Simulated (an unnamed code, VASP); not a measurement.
# Al3InN4 (random alloy of the wurtzite AlN-InN line, x = 0.25) in two plane-wave programs

Wanted: the spread between two codes on one cell, functional and k mesh. Of the first pair: The structure shown is the start of the unnamed-code relaxation below; VASP solves that cell, so the two are compared at the walk's first step.

Program: the unnamed code. Level of theory: plane waves, with VASP 6.6.1 beside it; PBE. Results are calculated unless marked as measured.

### 1. Set-up

The cell holds 72 atoms: 27 Al, 36 N and 9 In. Its edges and angles: a = 9.727 Å, b = 9.727 Å, c = 10.425 Å, α = 90.0°, β = 90.0°, γ = 120.0°. It derives from AlN (wurtzite AlN-InN), repeated 3×3×2. Wurtzite AlN-InN: 72 atoms, 9 of 36 Al sites given to In at random, cell and internal coordinates interpolated linearly between the end members (Vegard's rule); (so at first; earlier steps may have moved the atoms), displaced by a Gaussian of 0.02 A. Lattice constants are starting values near those of PBE.

Coordinates:

```xyz
72
Lattice="9.7275 0.0000 0.0000 -4.8637 8.4243 0.0000 0.0000 0.0000 10.4250" Properties=species:S:1:pos:R:3 pbc="T T T"
Al   -4.8313    8.4120   10.4145
Al    0.0348    1.8569    2.6126
Al    4.8573    8.4166    5.2352
Al    0.0008    1.8837    7.7968
Al   -1.6350    4.6722    2.5925
Al   -1.6362    4.7140    7.8198
Al    6.4700    5.6412    5.2227
Al    3.2457    0.0175    0.0064
Al    3.2465    0.0024    5.1991
Al    3.2665    1.8757    7.8112
Al    1.6144    2.8090   10.4126
Al    1.6294    4.6920    2.5844
Al    1.6159    2.8087    5.1851
Al    1.6283    4.6539    7.8180
Al   -0.0005    5.6007    0.0254
Al   -0.0246    5.6272    5.2283
Al    0.0160    7.4892    7.8150
Al    6.4956    0.0028    0.0016
Al    6.4788    1.8233    2.6270
Al    1.6185    8.4219    5.2128
Al    4.9076    2.7701   10.4121
Al    4.8646    4.6756    2.6328
Al    4.8383    2.8144    5.2226
Al    4.8750    4.6850    7.8244
Al    3.2587    7.5091    2.5982
Al    3.2159    5.5810    5.1795
Al    3.2360    7.4614    7.8411
N    -0.0215    1.8894    0.5742
N    -0.0050    0.0292    3.1854
N    -0.0219    1.8686    5.8153
N     0.0229    0.0180    8.4490
N    -1.6400    4.6748    0.6309
N     8.0894    2.7947    3.2263
N    -1.6064    4.6763    5.8151
N     8.0935    2.8119    8.4810
N    -3.2496    7.4654    0.6133
N    -3.2239    5.6218    3.2443
N    -3.2484    7.4980    5.8313
N     6.4570    5.5873    8.4289
N     3.2020    1.8660    0.6369
N     3.2385    0.0037    3.2348
N     3.2501    1.8745    5.8554
N     3.2297    0.0085    8.4406
N     1.6352    4.6712    0.6448
N     1.6246    2.8229    3.2075
N     1.6276    4.6970    5.8156
N     1.5889    2.8306    8.4472
N     0.0393    7.4511    0.6450
N     0.0172    5.6126    3.2144
N    -0.0125    7.4986    5.8099
N    -0.0020    5.6336    8.4540
N     6.4974    1.8767    0.6339
N     6.5288    0.0088    3.2246
N     6.4626    1.8617    5.8129
N     6.4815    0.0197    8.4433
N     4.8817    4.7307    0.6153
N     4.8580    2.8217    3.2202
N     4.8897    4.6779    5.8205
N     4.8622    2.8313    8.4464
N     3.2100    7.5003    0.6287
N     3.2590    5.6049    3.2656
N     3.2247    7.4658    5.8719
N     3.2307    5.5914    8.4566
In   -1.6032    2.7944   10.4225
In    8.0839    2.8128    5.2457
In   -3.2401    5.6285    0.0060
In   -3.2466    7.5000    2.6230
In   -3.2199    7.5187    7.8624
In    3.2471    1.8873    2.6018
In    0.0325    7.4950    2.5823
In    6.4900    1.8661    7.8287
In    3.2806    5.6384    0.0131
```

### 2. The unnamed code: relaxation, PBE

The unnamed code runs on its default PAW (the set named soft_2) files.

The two programs are compared at the cell with which this relaxation starts, whose forces are those of its first step.

Input file input.yaml:

```yaml
crystal:
  lattice:
    - [9.7275, 0.0, 0.0]
    - [-4.86375, 8.42426, 0.0]
    - [0.0, 0.0, 10.425]
  atoms:
    - { symbol: Al, position: [0.00261, 0.99855, 0.99899] }
    - { symbol: "N", position: [0.10993, 0.22428, 0.05508] }
    - { symbol: Al, position: [0.11379, 0.22042, 0.25061] }
    - { symbol: "N", position: [0.00122, 0.00347, 0.30555] }
    - { symbol: Al, position: [0.99888, 0.99909, 0.50218] }
    - { symbol: "N", position: [0.10865, 0.22181, 0.55782] }
    - { symbol: Al, position: [0.11189, 0.22361, 0.74789] }
    - { symbol: "N", position: [0.00342, 0.00214, 0.81046] }
    - { symbol: In, position: [0.00104, 0.33171, 0.99976] }
    - { symbol: "N", position: [0.10887, 0.55492, 0.06052] }
    - { symbol: Al, position: [0.10922, 0.55461, 0.24868] }
    - { symbol: "N", position: [0.99747, 0.33174, 0.30948] }
    - { symbol: In, position: [0.99798, 0.33389, 0.50318] }
    - { symbol: "N", position: [0.11241, 0.5551, 0.5578] }
    - { symbol: Al, position: [0.11158, 0.55957, 0.7501] }
    - { symbol: "N", position: [0.99892, 0.33379, 0.81353] }
    - { symbol: In, position: [0.00098, 0.66813, 0.00058] }
    - { symbol: "N", position: [0.10903, 0.88618, 0.05883] }
    - { symbol: In, position: [0.11138, 0.89028, 0.25161] }
    - { symbol: "N", position: [0.00225, 0.66734, 0.3112] }
    - { symbol: Al, position: [0.99994, 0.66964, 0.50098] }
    - { symbol: "N", position: [0.11108, 0.89005, 0.55936] }
    - { symbol: In, position: [0.11524, 0.8925, 0.75419] }
    - { symbol: "N", position: [0.99541, 0.66324, 0.80853] }
    - { symbol: Al, position: [0.3347, 0.00208, 0.00061] }
    - { symbol: "N", position: [0.43992, 0.2215, 0.06109] }
    - { symbol: In, position: [0.44582, 0.22403, 0.24957] }
    - { symbol: "N", position: [0.33314, 0.00044, 0.31029] }
    - { symbol: Al, position: [0.33388, 0.00028, 0.49871] }
    - { symbol: "N", position: [0.44537, 0.22251, 0.56167] }
    - { symbol: Al, position: [0.44713, 0.22266, 0.74928] }
    - { symbol: "N", position: [0.33252, 0.00101, 0.80965] }
    - { symbol: Al, position: [0.33268, 0.33344, 0.99881] }
    - { symbol: "N", position: [0.44535, 0.55449, 0.06185] }
    - { symbol: Al, position: [0.44598, 0.55696, 0.2479] }
    - { symbol: "N", position: [0.33456, 0.33509, 0.30767] }
    - { symbol: Al, position: [0.33282, 0.33341, 0.49737] }
    - { symbol: "N", position: [0.4461, 0.55756, 0.55785] }
    - { symbol: Al, position: [0.44361, 0.55244, 0.74993] }
    - { symbol: "N", position: [0.33134, 0.336, 0.81028] }
    - { symbol: Al, position: [0.33236, 0.66483, 0.00244] }
    - { symbol: "N", position: [0.44628, 0.88448, 0.06187] }
    - { symbol: In, position: [0.44819, 0.88969, 0.2477] }
    - { symbol: "N", position: [0.33489, 0.66624, 0.30834] }
    - { symbol: Al, position: [0.33146, 0.66797, 0.50152] }
    - { symbol: "N", position: [0.44378, 0.89012, 0.5573] }
    - { symbol: Al, position: [0.44615, 0.889, 0.74964] }
    - { symbol: "N", position: [0.33416, 0.66873, 0.81094] }
    - { symbol: Al, position: [0.66792, 0.00033, 0.00015] }
    - { symbol: "N", position: [0.77933, 0.22277, 0.06081] }
    - { symbol: Al, position: [0.77425, 0.21644, 0.25199] }
    - { symbol: "N", position: [0.67169, 0.00105, 0.30931] }
    - { symbol: Al, position: [0.66624, 0.99972, 0.50003] }
    - { symbol: "N", position: [0.77486, 0.22099, 0.55759] }
    - { symbol: In, position: [0.77794, 0.22152, 0.75095] }
    - { symbol: "N", position: [0.66748, 0.00234, 0.80991] }
    - { symbol: Al, position: [0.66892, 0.32883, 0.99876] }
    - { symbol: "N", position: [0.78263, 0.56156, 0.05902] }
    - { symbol: Al, position: [0.7776, 0.55502, 0.25255] }
    - { symbol: "N", position: [0.66688, 0.33495, 0.30889] }
    - { symbol: Al, position: [0.66442, 0.33408, 0.50097] }
    - { symbol: "N", position: [0.78031, 0.55529, 0.55832] }
    - { symbol: Al, position: [0.77922, 0.55613, 0.75054] }
    - { symbol: "N", position: [0.66789, 0.33609, 0.81021] }
    - { symbol: In, position: [0.6719, 0.6693, 0.00126] }
    - { symbol: "N", position: [0.77515, 0.89032, 0.06031] }
    - { symbol: Al, position: [0.78068, 0.89137, 0.24923] }
    - { symbol: "N", position: [0.66769, 0.66533, 0.31325] }
    - { symbol: Al, position: [0.66184, 0.66249, 0.49683] }
    - { symbol: "N", position: [0.77462, 0.88623, 0.56325] }
    - { symbol: Al, position: [0.77551, 0.8857, 0.75214] }
    - { symbol: "N", position: [0.66399, 0.66373, 0.81118] }
kpoints:
  mp_grid: { grid: [2, 2, 1] }
hamiltonian:
  xc: pbe
scf:
  occupations: { method: gaussian, width: 0.025 }
output:
  forces: true
relax:
  f_tol: 0.05
  max_steps: 150
  cell: {}
```

Command:

```sh
$ dft run input.yaml --threads 4 --pin off --max-ram 8192MiB --backend cpu --events-out ev --progress --plain --runs-dir out
```

Numbers of over 12 decimals in the logs are rounded to 6 here.

Output:

```text
Engine: dft, aarch64-unknown-linux-gnu
Pseudopotentials: kind: paw
Pseudopotential: Al, paw, valence charge 3, recommended cutoff 420 eV (normal), Al.paw
Pseudopotential: N, paw, valence charge 5, recommended cutoff 420 eV (normal), N.paw
Pseudopotential: In, paw, valence charge 13, recommended cutoff 420 eV (normal), In.paw
Functional definition: PBE
  parameter kappa = 0.804
  parameter beta = 0.066725
  exchange = pbe_x(kappa = kappa, mu = beta*pi^2/3)
  correlation = pbe_c(beta = beta)
Crystal: 72 atoms, lattice volume = 854.297 Å³
Basis set: ecut = 420 eV, 16631 PW (Γ), exchange–correlation on 144×144×144 points (8 copies of the dense FFT grid, shifted against one another)
Bands: 261, of which v1, the nominal top of the filled ones, is band 189 counted from 1 (188 counted from 0)
Symmetry: 1 space group operations
Space group: P1 (ITA 1), of the structure as read, at distance tolerance 9.5e-5 Å
k-points: 4
Non-local potential: Al, projectors of the file, l = 0: 2, l = 1: 2, l = 2: 1
Non-local potential: N, projectors of the file, l = 0: 2, l = 1: 2, l = 2: 1
Non-local potential: In, projectors of the file, l = 0: 2, l = 1: 2, l = 2: 2, l = 3: 2
PAW form: soft (Blöchl's): semilocal exchange-correlation on the pseudo side does not see the compensation charge
PAW one-centre angular grid: Al, 110 points (default); XC on 64 Gauss nodes
PAW one-centre angular grid: N, 110 points (default); XC on 64 Gauss nodes
PAW one-centre angular grid: In, 590 points (default); XC on 64 Gauss nodes
Initial density: superposition of atomic densities (neutral atoms: chi_scale 0, normalization atom), corrected by the library's trained network
Initial wavefunctions: pseudopotential atomic-orbital guess
Functional: x = pbe(κ = 0.804, μ = 0.219515), c = pbe(β = 0.066725)
SCF iter   1: F=—  HF=-78772.128883 eV  |F-HF|=—  |Δ(HF+E_count)|=         —  Δρ=1.71e-3  dr2=3.63e-2  ethr=1.77e-3  ⟨swp⟩=6.0  Hψ=4663  notcnv=0  defer=127
preconditioner: auto → Resta (q_TF=auto, 2.382 Å⁻¹)  ε∞=4.1  [insulator: Δε(μ)=2.347 eV  Ē_g=13.921 eV  σ=0.025 eV  W_gap=1.00  n_scr=210 (ndim 8)  ℏωp=24.7 eV  f_vac=0.000  D(μ)=0.00/eV (n_scr^D=0)  ε∞_Penn≈4.1]
SCF iter   2: F=—  HF=-78772.125288 eV  |F-HF|=—  |Δ(HF+E_count)|=   3.60e-3  Δρ=8.51e-4  dr2=6.21e-3  ethr=9.60e-6  ⟨swp⟩=2.0  Hψ=1964  notcnv=0  defer=246
SCF iter   3: F=—  HF=-78772.125759 eV  |F-HF|=—  |Δ(HF+E_count)|=   4.71e-4  Δρ=3.23e-4  dr2=1.29e-3  ethr=1.64e-6  ⟨swp⟩=2.0  Hψ=1208  notcnv=0  defer=246
SCF iter   4: F=—  HF=-78772.125757 eV  |F-HF|=—  |Δ(HF+E_count)|=   2.14e-6  Δρ=1.03e-4  dr2=8.70e-5  ethr=3.40e-7  ⟨swp⟩=2.0  Hψ=1208  notcnv=0  defer=246
SCF iter   5: F=—  HF=-78772.122139 eV  |F-HF|=—  |Δ(HF+E_count)|=   3.62e-3  Δρ=3.96e-5  dr2=1.28e-5  ethr=2.30e-8  ⟨swp⟩=2.0  Hψ=1532  notcnv=0  defer=246
SCF iter   6: F=—  HF=-78772.122140 eV  |F-HF|=—  |Δ(HF+E_count)|=   1.29e-6  Δρ=1.14e-5  dr2=9.92e-7  ethr=3.38e-9  ⟨swp⟩=2.0  Hψ=1531  notcnv=0  defer=246
SCF iter   7: F=—  HF=-78772.122140 eV  |F-HF|=—  |Δ(HF+E_count)|=   3.03e-7  Δρ=5.12e-6  dr2=2.17e-7  ethr=2.63e-10  ⟨swp⟩=2.0  Hψ=1532  notcnv=0  defer=246
SCF iter   8: F=-78772.122140 eV  HF=-78772.122140 eV  |F-HF|=1.67e-9  |Δ(HF+E_count)|=   3.78e-8  Δρ=1.58e-6  dr2=2.14e-8  ethr=2.65e-11  ⟨swp⟩=4.0  Hψ=2914  notcnv=0
SCF 1 converged in 8 iterations: F = -78772.122140 eV  dr2 = 2.14e-8
  greatest PAW one-centre occupation: 0.985 electrons in one spin orbital (limit 2), on the In atom at site 8 (counted from 0), in its partial waves of l = 2
relax step   1: F+E_penalty+E_count = -78772.12214045 eV  Δ(F+E_penalty+E_count) = +0.000e0 eV  max|allowed force component| = 5.385e0 eV/Å  Δτ_max = 0.0000 Å  P = +5.477 GPa  Ω = 854.297 Å³  (8 SCF iters, dr2 threshold 1.00e-7 eV, accepted)
Crystal: 72 atoms, lattice volume = 870.133 Å³
Basis set: ecut = 420 eV, 17005 PW (Γ), exchange–correlation on 144×144×144 points (8 copies of the dense FFT grid, shifted against one another)
Initial density: handed on by an earlier stage of this run
Initial wavefunctions: those handed on with the density
iter 1 solved again at ethr=9.35e-4 eV; its pass at ethr=3.10e-3 eV (dr2=3.53e0 eV) is discarded
SCF iter   1: F=—  HF=-78785.347971 eV  |F-HF|=—  |Δ(HF+E_count)|=         —  Δρ=1.76e-2  dr2=3.56e0  ethr=9.35e-4  ⟨swp⟩=5.5  Hψ=5348  notcnv=0
preconditioner: auto → Resta (q_TF=auto, 2.374 Å⁻¹)  ε∞=4.2  [insulator: Δε(μ)=2.228 eV  Ē_g=13.731 eV  σ=0.025 eV  W_gap=1.00  n_scr=210 (ndim 8)  ℏωp=24.5 eV  f_vac=0.000  D(μ)=0.00/eV (n_scr^D=0)  ε∞_Penn≈4.2]
SCF iter   2: F=—  HF=-78784.474458 eV  |F-HF|=—  |Δ(HF+E_count)|=   8.74e-1  Δρ=8.11e-3  dr2=8.06e-1  ethr=9.35e-4  ⟨swp⟩=3.0  Hψ=1944  notcnv=0
SCF iter   3: F=—  HF=-78784.248476 eV  |F-HF|=—  |Δ(HF+E_count)|=   2.26e-1  Δρ=1.31e-3  dr2=1.50e-2  ethr=2.13e-4  ⟨swp⟩=5.0  Hψ=2055  notcnv=0
[...]
atom  32  N     -0.00033418    -0.00016309     0.00107898
  atom  33  Al    -0.00024074     0.00100857     0.00012452
  atom  34  N      0.00108481    -0.00020621    -0.00061151
  atom  35  Al     0.00040819     0.00040874     0.00066374
  atom  36  N      0.00073985    -0.00205349    -0.00071538
  atom  37  Al     0.00123383     0.00025371    -0.00052717
  atom  38  N      0.00021022     0.00031280    -0.00212256
  atom  39  Al    -0.00131597    -0.00059711    -0.00029751
  atom  40  N     -0.00081983    -0.00036782    -0.00116512
  atom  41  Al    -0.00072831    -0.00044668    -0.00035293
  atom  42  N      0.00041901     0.00017010     0.00042007
  atom  43  In    -0.00314593     0.00175063     0.00115245
  atom  44  N     -0.00091693     0.00111396    -0.00115777
  atom  45  Al     0.00079602     0.00081742     0.00055106
  atom  46  N      0.00128264    -0.00001610    -0.00058209
  atom  47  Al    -0.00055833     0.00035109     0.00107933
  atom  48  N     -0.00101733    -0.00129702    -0.00098351
  atom  49  Al     0.00029028    -0.00083910     0.00062353
  atom  50  N      0.00184911     0.00199061    -0.00003071
  atom  51  Al    -0.00160975    -0.00069662     0.00008260
  atom  52  N     -0.00219903    -0.00030468    -0.00034563
  atom  53  Al    -0.00037296    -0.00049563     0.00032643
  atom  54  N      0.00209986     0.00049365     0.00109092
  atom  55  In    -0.00066021    -0.00099504    -0.00170018
[...]
atom  65  In     0.00074471    -0.00077245     0.00080962
  atom  66  N      0.00068371     0.00065908    -0.00107013
  atom  67  Al    -0.00052173    -0.00209440     0.00037452
  atom  68  N      0.00035946    -0.00037700    -0.00241948
  atom  69  Al    -0.00004353     0.00092091     0.00372786
  atom  70  N      0.00064064     0.00034672    -0.00186497
  atom  71  Al    -0.00115918     0.00004187     0.00075426
  atom  72  N      0.00076280    -0.00015821     0.00065301
  max |Σ_I F_I| component: 1.24e-4 eV/Å
--- Stress (GPa, compression-positive) ---
       -0.024695      -0.002144      -0.005696
       -0.002138      -0.023963      -0.002532
       -0.005693      -0.002534       0.000163
  P = ⅓ Tr σ = -0.0162 GPa (-0.162 kbar)
--- Relaxed structure (5 steps of the walk, 5 accepted, 1 SCFs on fresh bases) ---
  F+E_penalty+E_count = -78785.92946800 eV   max|allowed force component| = 3.730e-3 eV/Å   (the final SCF, on the basis selected at the relaxed cell)
  cell:  # Å, volume = 851.5092 Å³
    - [9.704770, -0.00113674, -0.00985593]
    - [-4.853369, 8.404700, -0.00133493]
    - [-0.010563, -0.00775032, 10.440276]
  atoms:
    - { symbol: Al, position: [0.00210582, 1.008068, 0.999649] }
    - { symbol: N, position: [0.126273, 0.213523, 0.067717] }
    - { symbol: Al, position: [0.111574, 0.223726, 0.250105] }
    - { symbol: N, position: [-0.00865928, 0.013563, 0.318085] }
    - { symbol: Al, position: [0.999103, 1.000086, 0.499583] }
    - { symbol: N, position: [0.122168, 0.210506, 0.567793] }
    - { symbol: Al, position: [0.117004, 0.224595, 0.749662] }
    - { symbol: N, position: [-0.012929, 0.012482, 0.815762] }
    - { symbol: In, position: [0.00287674, 0.332578, 1.006229] }
    - { symbol: N, position: [0.136379, 0.572041, 0.073876] }
    - { symbol: Al, position: [0.113056, 0.553040, 0.253747] }
    - { symbol: N, position: [0.998494, 0.331514, 0.286942] }
    - { symbol: In, position: [1.002424, 0.332489, 0.495621] }
    - { symbol: N, position: [0.122698, 0.575911, 0.562792] }
    - { symbol: Al, position: [0.118437, 0.558964, 0.744008] }
    - { symbol: N, position: [1.023292, 0.345847, 0.797694] }
    - { symbol: In, position: [-0.003554, 0.662504, -0.00149005] }
    - { symbol: N, position: [0.123871, 0.910844, 0.041714] }
    - { symbol: In, position: [0.106715, 0.888473, 0.251559] }
    - { symbol: N, position: [-0.008841, 0.645566, 0.315827] }
    - { symbol: Al, position: [0.999051, 0.665410, 0.499378] }
    - { symbol: N, position: [0.109429, 0.888277, 0.540854] }
    - { symbol: In, position: [0.110086, 0.892303, 0.747448] }
    - { symbol: N, position: [0.987133, 0.643109, 0.793874] }
    - { symbol: Al, position: [0.340853, 0.00521079, -0.011789] }
    - { symbol: N, position: [0.441904, 0.221489, 0.041578] }
    - { symbol: In, position: [0.446468, 0.229965, 0.247580] }
    - { symbol: N, position: [0.338070, 0.0019034, 0.329163] }
    - { symbol: Al, position: [0.337452, 0.00160886, 0.507826] }
    - { symbol: N, position: [0.446388, 0.225491, 0.563124] }
    - { symbol: Al, position: [0.447266, 0.229702, 0.749966] }
    - { symbol: N, position: [0.357591, 0.012165, 0.805317] }
    - { symbol: Al, position: [0.332655, 0.331836, 0.996301] }
    - { symbol: N, position: [0.423182, 0.544073, 0.067992] }
    - { symbol: Al, position: [0.438191, 0.552309, 0.255980] }
    - { symbol: N, position: [0.321394, 0.341922, 0.321884] }
    - { symbol: Al, position: [0.335197, 0.333388, 0.505046] }
    - { symbol: N, position: [0.444609, 0.555113, 0.561543] }
    - { symbol: Al, position: [0.443660, 0.555013, 0.746096] }
    - { symbol: N, position: [0.334657, 0.335988, 0.809609] }
    - { symbol: Al, position: [0.335779, 0.666588, -0.00438748] }
    - { symbol: N, position: [0.443606, 0.887438, 0.040876] }
    - { symbol: In, position: [0.446337, 0.882422, 0.247444] }
    - { symbol: N, position: [0.323468, 0.646635, 0.322815] }
    - { symbol: Al, position: [0.336603, 0.668184, 0.504495] }
    - { symbol: N, position: [0.447131, 0.887236, 0.562960] }
    - { symbol: Al, position: [0.447566, 0.884638, 0.749912] }
    - { symbol: N, position: [0.334429, 0.665316, 0.808643] }
    - { symbol: Al, position: [0.664427, -0.0028088, -0.00106716] }
[...]
- { symbol: Al, position: [0.776693, 0.221684, 0.249543] }
[...]
- { symbol: Al, position: [0.664416, 0.996236, 0.499620] }
[...]
- { symbol: In, position: [0.773912, 0.220788, 0.753048] }
[...]
- { symbol: Al, position: [0.659075, 0.330302, 0.998917] }
    - { symbol: N, position: [0.763512, 0.532528, 0.078286] }
    - { symbol: Al, position: [0.776047, 0.551035, 0.259909] }
    - { symbol: N, position: [0.684042, 0.339623, 0.318762] }
    - { symbol: Al, position: [0.663218, 0.332912, 0.499615] }
    - { symbol: N, position: [0.775985, 0.554641, 0.555414] }
    - { symbol: Al, position: [0.772422, 0.553543, 0.740042] }
    - { symbol: N, position: [0.658266, 0.348763, 0.815682] }
    - { symbol: In, position: [0.664214, 0.667938, 0.000597893] }
    - { symbol: N, position: [0.789715, 0.911068, 0.070213] }
    - { symbol: Al, position: [0.780470, 0.894664, 0.255454] }
    - { symbol: N, position: [0.665431, 0.667821, 0.311571] }
    - { symbol: Al, position: [0.665698, 0.667183, 0.501048] }
    - { symbol: N, position: [0.778590, 0.889655, 0.559759] }
    - { symbol: Al, position: [0.775560, 0.888187, 0.745537] }
    - { symbol: N, position: [0.667614, 0.667423, 0.791460] }
```

It took 1.9 min on 4 threads of Arm Neoverse V1, shared host; peak memory 4.3 GiB.

(Part 1 of 2 ends here.)

[Lines on the potential files, build, host, timing and source positions are cut from VASP's logs without a mark.]

[Logs are printed without paths, hosts, clocks, repeated set-up lines and the standing remarks that a program may print on its own settings, such as how far it seeks lower states.]

[Hosts, paths, dates, database ids (printed as entryN), source tags and the programs' standing remarks are cut or masked in the printed files.]

[VASP runs that did not converge can be left out without a line of their own.]
